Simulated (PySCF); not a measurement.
Gas-phase reaction: 2 ZnCH3 + CH4 ⇌ 2 ZnH2 + C3H6 (cyclic)

Computed with PySCF and rigid-rotor harmonic-oscillator thermochemistry at 1 bar. † marks an energy on the PBE0/def2-TZVP geometry and frequencies; other levels use their own. Open shells (unrestricted): ZnCH3 (multiplicity 2); the rest are closed-shell singlets. Zn: all electrons, no relativistic terms. ZnCH3, ZnH2: computed as isolated molecules; such fragments, hydroxides, amides, oligomers or adducts are transient or little studied in the gas.

BLYP/def2-TZVP† gives ΔH°(298 K) = 34 kJ.

Task: What do r2SCAN/def2-TZVP†, PBE0/def2-QZVP†, PBE0/def2-TZVP give?

Result: r2SCAN/def2-TZVP†: 13 kJ; PBE0/def2-QZVP†: 11 kJ; PBE0/def2-TZVP: 13 kJ. For scale, ΔH°(298 K) is 34 kJ at this level, -12 kJ at ωB97M-V/def2-TZVP†, and runs from -304 to 104 kJ over the 20 levels computed.
